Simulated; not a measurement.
# Se on Cu(110): change of the work function, part 3 of 4

How does Se on the hollow site change the work function of Cu(110) as the layer fills?

Plane-wave DFT, PBE, built-in PAW.

So far, work function, upper face (eV): step 2 (the clean slab) 4.43; step 3 (37 atoms, coverage 0.111 ML, cell 3x3) 4.61.

**4. The covered slab, k-mesh 6×6×1, coverage 0.25 ML**

System of this step: Se/Cu(110). The cell holds 17 atoms: 16 Cu and 1 Se. Its edges and angles: a = 7.220 Å, b = 5.105 Å, c = 23.155 Å, α = 90.0°, β = 90.0°, γ = 90.0°. Vacuum lies along c.

Another coverage, to see how the dipoles act on each other as their distance changes.

input.yaml

```yaml
crystal:
  lattice:
    - [7.22, 0.0, 0.0]
    - [0.0, 5.1053109602, 0.0]
    - [0.0, 0.0, 23.1552253019]
  atoms:
    - { symbol: Cu, position: [0.25, 0.25, 0.3886811673] }
    - { symbol: Cu, position: [0.0, 0.0, 0.4438016736] }
    - { symbol: Cu, position: [0.25, 0.25, 0.5022061105] }
    - { symbol: Cu, position: [0.0, 0.0, 0.5525768219] }
    - { symbol: Cu, position: [0.25, 0.75, 0.3886811673] }
    - { symbol: Cu, position: [0.0, 0.5, 0.4438016736] }
    - { symbol: Cu, position: [0.25, 0.75, 0.5022061105] }
    - { symbol: Cu, position: [0.0, 0.5, 0.5525768219] }
    - { symbol: Cu, position: [0.75, 0.25, 0.3886811673] }
    - { symbol: Cu, position: [0.5, 0.0, 0.4438016736] }
    - { symbol: Cu, position: [0.75, 0.25, 0.5022061105] }
    - { symbol: Cu, position: [0.5, 0.0, 0.5525768219] }
    - { symbol: Cu, position: [0.75, 0.75, 0.3886811673] }
    - { symbol: Cu, position: [0.5, 0.5, 0.4438016736] }
    - { symbol: Cu, position: [0.75, 0.75, 0.5022061105] }
    - { symbol: Cu, position: [0.5, 0.5, 0.5525768219] }
    - { symbol: Se, position: [0.25, 0.25, 0.6113188327] }
kpoints:
  mp_grid: { grid: [6, 6, 1] }
hamiltonian:
  xc: pbe
scf:
  occupations: { method: fermi_dirac, width: 0.1 }
  convergence: { dr2_threshold: 1.0e-08 }
efield:
  axis: 3
  dipole_correction: true
  ramp_position: 0.97
  ramp_width: 0.06
relax:
  f_tol: 0.02
  max_steps: 60
  constraints: [{ sites: [0, 1, 4, 5, 8, 9, 12, 13] }]
output:
  dos: { projected: true, e_range: [-8, 4] }
  write_potential: true
  write_density: true
  volumetric_format: npy
  elf: true
```

The run is started by

```
$ dft run input.yaml --threads 4 --pin off --max-ram 16384MiB --backend cpu --events-out ev --progress --plain --runs-dir out
```

Numbers of over 12 decimals in the logs are rounded to 6 here.

The program printed:

```text
[...]
Crystal: 17 atoms, lattice volume = 853.510 Å³
Basis set: ecut = 420 eV, 16697 PW (Γ), exchange–correlation on 100×72×320 points (8 copies of the dense FFT grid, shifted against one another)
Bands: 192, of which v1, the nominal top of the filled ones, is band 160 counted from 1 (159 counted from 0)
Symmetry: 4 space group operations
[...]
k-points: 16 of 36
[...]
SCF iter   1: F=—  HF=-111466.244824 eV  |F-HF|=—  |Δ(HF+E_count)|=         —  Δρ=2.27e-3  dr2=1.45e-1  ethr=1.77e-3  p=-0.105 e·Å  D=-2.23e-2 V/Å  ΔV_dip=0.52 eV  dr2_dipole=9.99e-3  V_vac-E_F(+/−)=4.84/4.32 eV  ⟨swp⟩=9.8  Hψ=14632  notcnv=0  defer=134
[...]
SCF iter  13: F=-111466.260526 eV  HF=-111466.260526 eV  |F-HF|=2.23e-8  |Δ(HF+E_count)|=   1.95e-8  Δρ=5.02e-7  dr2=2.53e-9  ethr=3.13e-12  p=-0.084 e·Å  D=-1.78e-2 V/Å  ΔV_dip=0.41 eV  dr2_dipole=1.27e-10  V_vac-E_F(+/−)=4.86/4.45 eV  ⟨swp⟩=9.1  Hψ=19071  notcnv=0
SCF 1 converged in 13 iterations: F = -111466.260526 eV  dr2 = 2.53e-9
[...]
relax step   1: F+E_penalty+E_count = -111466.26052587 eV  Δ(F+E_penalty+E_count) = +0.000e0 eV  max|allowed force component| = 5.215e-1 eV/Å  Δτ_max = 0.0000 Å  (13 SCF iters, accepted)
[...]
SCF iter  10: F=-111466.323513 eV  HF=-111466.323513 eV  |F-HF|=5.84e-8  |Δ(HF+E_count)|=   6.70e-8  Δρ=9.97e-7  dr2=6.41e-9  ethr=3.13e-12  p=-0.076 e·Å  D=-1.62e-2 V/Å  ΔV_dip=0.37 eV  dr2_dipole=8.61e-11  V_vac-E_F(+/−)=4.82/4.45 eV  ⟨swp⟩=14.2  Hψ=21966  notcnv=0
SCF 2 converged in 10 iterations: F = -111466.323513 eV  dr2 = 6.41e-9
relax step   2: F+E_penalty+E_count = -111466.32351299 eV  Δ(F+E_penalty+E_count) = -6.299e-2 eV  max|allowed force component| = 4.510e-1 eV/Å  Δτ_max = 0.0514 Å  (10 SCF iters, accepted)
SCF iter   1: F=—  HF=-111466.407613 eV  |F-HF|=—  |Δ(HF+E_count)|=         —  Δρ=4.02e-3  dr2=6.64e-2  ethr=1.69e-4  p=-0.076 e·Å  D=-1.62e-2 V/Å  ΔV_dip=0.37 eV  dr2_dipole=3.93e-5  V_vac-E_F(+/−)=4.82/4.44 eV  ⟨swp⟩=4.7  Hψ=9026  notcnv=0  defer=285
[...]
SCF iter  12: F=-111466.377408 eV  HF=-111466.377408 eV  |F-HF|=1.26e-8  |Δ(HF+E_count)|=   9.95e-8  Δρ=3.87e-7  dr2=1.56e-9  ethr=3.13e-12  p=-0.075 e·Å  D=-1.59e-2 V/Å  ΔV_dip=0.37 eV  dr2_dipole=6.46e-11  V_vac-E_F(+/−)=4.81/4.44 eV  ⟨swp⟩=14.1  Hψ=21635  notcnv=0
SCF 3 converged in 12 iterations: F = -111466.377408 eV  dr2 = 1.56e-9
relax step   3: F+E_penalty+E_count = -111466.37740756 eV  Δ(F+E_penalty+E_count) = -5.389e-2 eV  max|allowed force component| = 5.862e-2 eV/Å  Δτ_max = 0.0912 Å  (12 SCF iters, accepted)
[...]
relax step   4: F+E_penalty+E_count = -111466.37957086 eV  Δ(F+E_penalty+E_count) = -2.163e-3 eV  max|allowed force component| = 5.277e-2 eV/Å  Δτ_max = 0.0136 Å  (9 SCF iters, accepted)
SCF iter   1: F=—  HF=-111466.380738 eV  |F-HF|=—  |Δ(HF+E_count)|=         —  Δρ=4.08e-4  dr2=8.65e-4  ethr=2.16e-6  p=-0.075 e·Å  D=-1.59e-2 V/Å  ΔV_dip=0.37 eV  dr2_dipole=3.50e-5  V_vac-E_F(+/−)=4.81/4.44 eV  ⟨swp⟩=2.9  Hψ=6038  notcnv=0  defer=291
[...]
SCF iter   9: F=-111466.380054 eV  HF=-111466.380054 eV  |F-HF|=2.75e-9  |Δ(HF+E_count)|=   2.01e-8  Δρ=6.41e-7  dr2=3.10e-9  ethr=3.13e-12  p=-0.077 e·Å  D=-1.63e-2 V/Å  ΔV_dip=0.38 eV  dr2_dipole=1.16e-10  V_vac-E_F(+/−)=4.82/4.44 eV  ⟨swp⟩=8.9  Hψ=18640  notcnv=0
SCF 5 converged in 9 iterations: F = -111466.380054 eV  dr2 = 3.10e-9
relax step   5: F+E_penalty+E_count = -111466.38005430 eV  Δ(F+E_penalty+E_count) = -4.834e-4 eV  max|allowed force component| = 5.305e-3 eV/Å  Δτ_max = 0.0097 Å  (9 SCF iters, accepted)
[...]
the band table was solved once a step of the walk had ended and its energy, with any forces and stress, was formed, with the checks that follow a solve (12557 applications of the Hamiltonian). They found nothing against the state; the energy, forces and stress were not computed again (output.eigenvalues in the input reference)
WARN: The output density's exchange-correlation potential varies sharply where the density is thin. Do not read a vacuum level from v_tot or v_xc, or from such a field of the output density. On a cell that repeats whose density bears no net charge and no dipole along the vacuum's axis use v_es (v_loc + v_h of the components); under efield.dipole_correction with no amplitude use v_es + v_field, which holds any externa [...]
SCF converged after 9 iterations
Free energy (F): -111466.380054 eV
[...]
Internal energy: -111466.203582 eV  (E = F + TS)
E sigma→0 (E₀):  -111466.291818 eV
Entropy (-TS):   -0.176472 eV (-10.381 meV/atom)
Fermi energy:    0.514121 eV
Dipole field:    D = -0.016331 V/Å  (p = -0.077028 e·Å, saw-weighted, corrected)
Work function:   Φ+ = 4.8165 eV   Φ− = 4.4383 eV
[...]
--- Forces (eV/Å), atoms counted from 1 ---
  atom   1  Cu     0.00000000     0.00000000     0.33977683
  atom   2  Cu    -0.21717340    -0.09979400    -0.33055482
  atom   3  Cu     0.00000000     0.00000000    -0.00347213
  atom   4  Cu     0.00008593    -0.00117098     0.00073734
  atom   5  Cu     0.00000000     0.00000000     0.21091166
  atom   6  Cu    -0.21717340     0.09979400    -0.33055482
  atom   7  Cu     0.00000000     0.00000000     0.00010576
  atom   8  Cu     0.00008593     0.00117098     0.00073734
  atom   9  Cu     0.00000000     0.00000000     0.41480980
  atom  10  Cu     0.21717340    -0.09979400    -0.33055482
  atom  11  Cu     0.00000000     0.00000000     0.00197175
  atom  12  Cu    -0.00008593    -0.00117098     0.00073734
  atom  13  Cu     0.00000000     0.00000000     0.35221103
  atom  14  Cu     0.21717340     0.09979400    -0.33055482
  atom  15  Cu     0.00000000     0.00000000    -0.00230201
  atom  16  Cu    -0.00008593     0.00117098     0.00073734
  atom  17  Se     0.00000000     0.00000000     0.00530491
  max |Σ_I F_I| component: 4.77e-5 eV/Å
--- Band table (eV; the first three rows and the last of 16) ---
  k-point 0: bands = [... 156 lower, -0.5305, -0.2357, 0.0416, 0.4982, 0.6423, 1.0949, 1.2779, 1.4625, ... 28 higher]
  k-point 1: bands = [... 156 lower, -0.5991, -0.4173, 0.1485, 0.1620, 0.3619, 0.8837, 1.0631, 1.6339, ... 28 higher]
  k-point 2: bands = [... 156 lower, -0.4750, -0.4575, -0.0986, 0.2186, 0.3669, 0.6986, 1.0133, 2.0037, ... 28 higher]
  k-point 15: bands = [... 156 lower, -0.7186, -0.4532, 0.1482, 0.2531, 1.0085, 1.8045, 2.1989, 2.2404, ... 28 higher]
--- Relaxed structure (5 steps of the walk, 5 accepted, 0 SCFs on fresh bases) ---
  F+E_penalty+E_count = -111466.38005430 eV   max|allowed force component| = 5.305e-3 eV/Å
  atoms:
    - { symbol: Cu, position: [0.25, 0.25, 0.3886811673] }
    - { symbol: Cu, position: [0.0, 0.0, 0.443802] }
    - { symbol: Cu, position: [0.25, 0.25, 0.496686] }
    - { symbol: Cu, position: [0.0071162, -0.000453768, 0.554409] }
    - { symbol: Cu, position: [0.25, 0.750000, 0.3886811673] }
    - { symbol: Cu, position: [0.0, 0.5, 0.443802] }
    - { symbol: Cu, position: [0.25, 0.750000, 0.497992] }
    - { symbol: Cu, position: [0.0071162, 0.500454, 0.554409] }
    - { symbol: Cu, position: [0.750000, 0.25, 0.3886811673] }
    - { symbol: Cu, position: [0.5, 0.0, 0.443802] }
    - { symbol: Cu, position: [0.750000, 0.25, 0.502038] }
    - { symbol: Cu, position: [0.492884, -0.000453768, 0.554409] }
    - { symbol: Cu, position: [0.750000, 0.750000, 0.3886811673] }
    - { symbol: Cu, position: [0.5, 0.5, 0.443802] }
    - { symbol: Cu, position: [0.750000, 0.750000, 0.506565] }
    - { symbol: Cu, position: [0.492884, 0.500454, 0.554409] }
    - { symbol: Se, position: [0.25, 0.25, 0.608441] }
```

The job ended after 22 min (4 threads of AMD EPYC 7571, shared host; peak memory 4.8 GiB; 84 min of CPU time).

The steps of the relaxation:

```
step  energy less that of the first step (eV)  largest force component (eV/Å)
   1                                   0.0000                          0.5215
   2                                  -0.0630                          0.4510
   3                                  -0.1169                          0.0586
   4                                  -0.1190                          0.0528
   5                                  -0.1195                          0.0053
```

The run keeps the 4 symmetry operations that it works with, so distortions that break them were not tested.

The atoms that moved most (Å):

```
atom      dx      dy      dz  length
 Cu3   0.000   0.000  -0.128   0.128
Cu15   0.000   0.000   0.101   0.101
 Cu7   0.000   0.000  -0.098   0.098
 Cu4   0.051  -0.002   0.042   0.067
 Cu8   0.051   0.002   0.042   0.067
Cu12  -0.051  -0.002   0.042   0.067
Cu16  -0.051   0.002   0.042   0.067
Se17   0.000   0.000  -0.067   0.067
```

Final coordinates:

```xyz
17
Lattice="7.2200 0.0000 0.0000 0.0000 5.1053 0.0000 0.0000 0.0000 23.1552" Properties=species:S:1:pos:R:3
Cu    1.8050    1.2763    9.0000
Cu    0.0000    0.0000   10.2763
Cu    1.8050    1.2763   11.5009
Cu    0.0514   -0.0023   12.8375
Cu    1.8050    3.8290    9.0000
Cu    0.0000    2.5527   10.2763
Cu    1.8050    3.8290   11.5311
Cu    0.0514    2.5550   12.8375
Cu    5.4150    1.2763    9.0000
Cu    3.6100    0.0000   10.2763
Cu    5.4150    1.2763   11.6248
Cu    3.5586   -0.0023   12.8375
Cu    5.4150    3.8290    9.0000
Cu    3.6100    2.5527   10.2763
Cu    5.4150    3.8290   11.7296
Cu    3.5586    2.5550   12.8375
Se    1.8050    1.2763   14.0886
```

Numbers from this step:

```
energy at zero smearing        : -111466.2918 eV
work function, upper face      : 4.816 eV
work function, lower face      : 4.438 eV
dipole along the normal        : -0.07703 e·Å
step between the vacuum levels : 0.3781 eV
```

The density of states has structure finer than the step of the table below, so its rows give means over 0.25 eV, whole bins alone (the curve runs from -8 to 1.98 eV). Peaks (eV: height): -2.980: 73.9, -2.890: 87.8, -2.260: 86.5, -2.050: 77.2, -1.650: 110, -1.590: 104, -1.410: 71.6.

Table of density of states by energy, zero at the Fermi level; means over each step:

energy (eV), density of states (states/eV a cell) and a bar:
```
    -7.75          2 
    -7.50          2 
    -7.25          2 
    -7.00          2 
    -6.75          2 
    -6.50          2 
    -6.25          1 
    -6.00          2 
    -5.75          3 #
    -5.50          6 ##
    -5.25          7 ##
    -5.00          9 ###
    -4.75          7 ##
    -4.50         18 ######
    -4.25         20 #######
    -4.00         26 #########
    -3.75         29 ##########
    -3.50         38 #############
    -3.25         42 ##############
    -3.00         56 ###################
    -2.75         56 ####################
    -2.50         54 ###################
    -2.25         61 #####################
    -2.00         61 #####################
    -1.75         86 ##############################
    -1.50         72 #########################
    -1.25         12 ####
    -1.00         12 ####
    -0.75          4 #
    -0.50          7 ##
    -0.25          8 ##
     0.00          5 #
     0.25          5 #
     0.50          6 #
     0.75          6 ##
     1.00          5 #
     1.25          4 #
     1.50          5 #
     1.75          7 ##
```

Projected DOS per atom over height of the atomic layer and energy from the Fermi level. Layers: Cu4 Cu4 Cu4 Cu4 Se from below.

Ten even steps from '_' (0.0 states/eV) to '@' (5.8 states/eV), each cell a mean:
```
__________
__________
__________
__________
__________
________..
________..
%%====--..
@@++**@@__
**++++##..
******##..
--++====..
..==--::..
__----....
__....__..
________::
__________
__________
__________
__________
__________
__________
```
Columns: height of the atomic layer (Å) from 9 to 14.1; rows upwards: energy from the Fermi level (eV) from -7.96 to 1.95.

ELF in the ca plane at fractional y = 0.250, with atoms of Cu and Se within 0.2 Å of it. It is the smooth field of the valence electrons, not physical close to the nuclei.

Values, 10 rows by 16 columns, each cell a mean:
```
0.00 0.03 0.11 0.19 0.26 0.24 0.21 0.24 0.18 0.07 0.01 0.00 0.00 0.00 0.00 0.00
0.01 0.05 0.13 0.26 0.22 0.20 0.27 0.22 0.14 0.03 0.00 0.00 0.00 0.00 0.00 0.00
0.01 0.06 0.14 0.55 0.25 0.22 0.57 0.20 0.12 0.02 0.00 0.00 0.00 0.00 0.00 0.00
0.01 0.05 0.12 0.19 0.23 0.21 0.20 0.24 0.15 0.03 0.00 0.00 0.00 0.00 0.00 0.00
0.00 0.03 0.11 0.21 0.26 0.23 0.22 0.23 0.20 0.10 0.03 0.00 0.00 0.00 0.00 0.00
0.00 0.03 0.10 0.19 0.26 0.24 0.20 0.23 0.45 0.48 0.19 0.02 0.00 0.00 0.00 0.00
0.01 0.04 0.11 0.25 0.22 0.22 0.25 0.35 0.65 0.78 0.49 0.06 0.00 0.00 0.00 0.00
0.01 0.05 0.12 0.55 0.26 0.27 0.52 0.38 0.42 0.74 0.59 0.09 0.00 0.00 0.00 0.00
0.01 0.04 0.11 0.19 0.23 0.22 0.19 0.33 0.67 0.75 0.42 0.05 0.00 0.00 0.00 0.00
0.00 0.02 0.10 0.21 0.26 0.24 0.21 0.22 0.34 0.34 0.12 0.01 0.00 0.00 0.00 0.00
```
Columns run along c (16.0 Å, from fractional 0.24 to 0.93 of the cell), rows up along a (7.2 Å). Atoms in or near the plane, at fractional coordinates: Cu at (0.39, 0.25), Cu at (0.50, 0.25), Cu at (0.39, 0.75), Cu at (0.50, 0.75), Se at (0.61, 0.25).

Valence density in the ca plane at fractional y = 0.250, with atoms of Cu and Se within 0.2 Å of it. It is the smooth field of the valence electrons, not physical close to the nuclei.

Ten steps, logarithmic in the rise over the least value, from '0' (0 e/Å³) to '9' (49 e/Å³), each cell a mean:
```
00000000000000000000000000000000000000000000
00000000000000000000000000000000000000000000
00000000123110012321000000000000000000000000
00000000367510126762000000000000000000000000
00000001489620138973000000000000000000000000
00000000367510126752000000000000000000000000
00000000123210012321000000000000000000000000
00000000000000000000000000000000000000000000
00000000000000000000000000000000000000000000
00000000000000000000000000000000000000000000
00000000000000000000000000000000000000000000
00000000011100011110011111000000000000000000
00000000245310125531012443100000000000000000
00000001489621148962113785200000000000000000
00000001489621148962113785200000000000000000
00000000245310124531012443100000000000000000
00000000011100011110011111000000000000000000
00000000000000000000000000000000000000000000
00000000000000000000000000000000000000000000
```
Columns run along c (16.0 Å, from fractional 0.24 to 0.93 of the cell), rows up along a (7.2 Å). Atoms in or near the plane, at fractional coordinates: Cu at (0.39, 0.25), Cu at (0.50, 0.25), Cu at (0.39, 0.75), Cu at (0.50, 0.75), Se at (0.61, 0.25).

Electrostatic potential energy in the ca plane at fractional y = 0.250, with atoms of Cu and Se within 0.2 Å of it. With pseudopotentials it is smooth inside the atoms' cores, unlike the true potential.

Values in eV, 10 rows by 16 columns, each cell a mean:
```
  5   5   4   2   1   1   1   1   3   5   5   5   5   5   5   5
  5   5   1 -25  -8  -7 -26   0   5   5   5   5   5   5   5   5
  5   5  -2 -43 -20 -17 -44  -3   5   5   5   5   5   5   5   5
  5   5   3 -14  -3  -3 -15   1   4   5   5   5   5   5   5   5
  5   5   5   4   1   1   2   0   3   5   5   5   5   5   5   5
  5   5   4   2   1   1   1   0   0   3   5   5   5   5   5   5
  5   5   1 -25  -9 -11 -24  -2 -15  -9   4   5   5   5   5   5
  5   5  -2 -43 -20 -23 -41  -6 -13 -12   4   5   5   5   5   5
  5   5   2 -14  -4  -5 -14   0 -12  -6   5   5   5   5   5   5
  5   5   5   4   1   1   2   0   2   4   5   5   5   5   5   5
```
Columns run along c (16.0 Å, from fractional 0.24 to 0.93 of the cell; values clipped at the 3rd and 97th percentile), rows up along a (7.2 Å). Atoms in or near the plane, at fractional coordinates: Cu at (0.39, 0.25), Cu at (0.50, 0.25), Cu at (0.39, 0.75), Cu at (0.50, 0.75), Se at (0.61, 0.25).

The relaxation took 5 steps and lowered the energy by 0.12 eV; the largest force on the free atoms ends at 0.0053 eV/Å.

By hand: a sheet of dipoles makes a step −p/(ε₀A) in the electron's potential. With e/ε₀ = 180.95 V·Å, p = -0.07703 e·Å and A = 36.86 Å², that is −180.95 × (-0.07703) / 36.86 = +0.378 eV, and the two vacuum levels of the run differ by +0.378 eV.

The covered face has 4.82 eV, +0.38 eV against the clean one; the bare back face has moved by +0.01 eV, a measure of how thin the slab is.

**5. Adsorbate added, k-mesh 6×6×1, coverage 0.5 ML**

System of this step: Se/Cu(110). The cell holds 18 atoms: 16 Cu and 2 Se. Its edges and angles: a = 7.220 Å, b = 5.105 Å, c = 23.155 Å, α = 90.0°, β = 90.0°, γ = 90.0°. Vacuum lies along c.

Another coverage, to see how the dipoles act on each other as their distance changes.

input.yaml, as its differences from that of step 4:

```diff
@@ -23,2 +23,3 @@
     - { symbol: Se, position: [0.25, 0.25, 0.6113188327] }
+    - { symbol: Se, position: [0.75, 0.25, 0.6113188327] }
 kpoints:
```

The program printed:

```text
[...]
Crystal: 18 atoms, lattice volume = 853.510 Å³
Basis set: ecut = 420 eV, 16697 PW (Γ), exchange–correlation on 100×72×320 points (8 copies of the dense FFT grid, shifted against one another)
Bands: 202, of which v1, the nominal top of the filled ones, is band 168 counted from 1 (167 counted from 0)
Symmetry: 8 space group operations
[...]
- { symbol: Cu, position: [0, 0.504370, 0.555861] }
[...]
- { symbol: Cu, position: [0.750000, 0.750000, 0.3886811673] }
    - { symbol: Cu, position: [0.5, 0.5, 0.443802] }
    - { symbol: Cu, position: [0.750000, 0.750000, 0.501252] }
    - { symbol: Cu, position: [0.5, 0.504370, 0.555861] }
    - { symbol: Se, position: [0.25, 0.25, 0.605424] }
    - { symbol: Se, position: [0.750000, 0.25, 0.605424] }
[key lines of the parts left out:]
SCF converged after 9 iterations
Free energy (F): -116936.647981 eV
Fermi energy:    0.869289 eV
Dipole field:    D = -0.024353 V/Å  (p = -0.114868 e·Å, saw-weighted, corrected)
Work function:   Φ+ = 4.9297 eV   Φ− = 4.3658 eV
```

It took 19 min on 4 threads; peak memory 5 GiB; 73 min of CPU time.

The steps of the relaxation:

```
step  energy less that of the first step (eV)  largest force component (eV/Å)
   1                                   0.0000                          0.6959
   2                                  -0.1559                          0.4510
   3                                  -0.2553                          0.0474
   4                                  -0.2559                          0.0143
```

The run keeps the 8 symmetry operations that it works with, so distortions that break them were not tested.

The atoms that moved most (Å):

```
atom     dx      dy      dz  length
Se18  0.000   0.000  -0.137   0.137
Se17  0.000   0.000  -0.137   0.137
 Cu3  0.000   0.000  -0.108   0.108
Cu11  0.000   0.000  -0.108   0.108
Cu16  0.000   0.022   0.076   0.079
 Cu8  0.000   0.022   0.076   0.079
 Cu4  0.000  -0.022   0.076   0.079
Cu12  0.000  -0.022   0.076   0.079
```

The relaxed structure:

```xyz
18
Lattice="7.2200 0.0000 0.0000 0.0000 5.1053 0.0000 0.0000 0.0000 23.1552" Properties=species:S:1:pos:R:3
Cu    1.8050    1.2763    9.0000
Cu    0.0000    0.0000   10.2763
Cu    1.8050    1.2763   11.5207
Cu    0.0000   -0.0223   12.8711
Cu    1.8050    3.8290    9.0000
Cu    0.0000    2.5527   10.2763
Cu    1.8050    3.8290   11.6066
Cu    0.0000    2.5750   12.8711
Cu    5.4150    1.2763    9.0000
Cu    3.6100    0.0000   10.2763
Cu    5.4150    1.2763   11.5207
Cu    3.6100   -0.0223   12.8711
Cu    5.4150    3.8290    9.0000
Cu    3.6100    2.5527   10.2763
Cu    5.4150    3.8290   11.6066
Cu    3.6100    2.5750   12.8711
Se    1.8050    1.2763   14.0187
Se    5.4150    1.2763   14.0187
```

The relaxation took 4 steps and lowered the energy by 0.26 eV; the largest force on the free atoms ends at 0.014 eV/Å.

The covered face has 4.93 eV, +0.50 eV against the clean one; the bare back face has moved by -0.06 eV, a measure of how thin the slab is.

[end of part 3 of 4]

[Logs are printed without paths, hosts, clocks, repeated set-up lines and the standing remarks that a program may print on its own settings, such as how far it seeks lower states.]

[Hosts, paths, dates, database ids (printed as entryN), source tags and the programs' standing remarks are cut or masked in the printed files.]

[Maps of the electrostatic potential energy from the program leave out the sawtooth potential of an applied field or a dipole correction, so their vacuum need not be flat; planar profiles and work functions include it.]

[The density of states shown here was stored with 400 of the rows of the run's finer table, so its peaks can read low, often by over a quarter, or be missed, and its means over a window can be off by a tenth or more.]
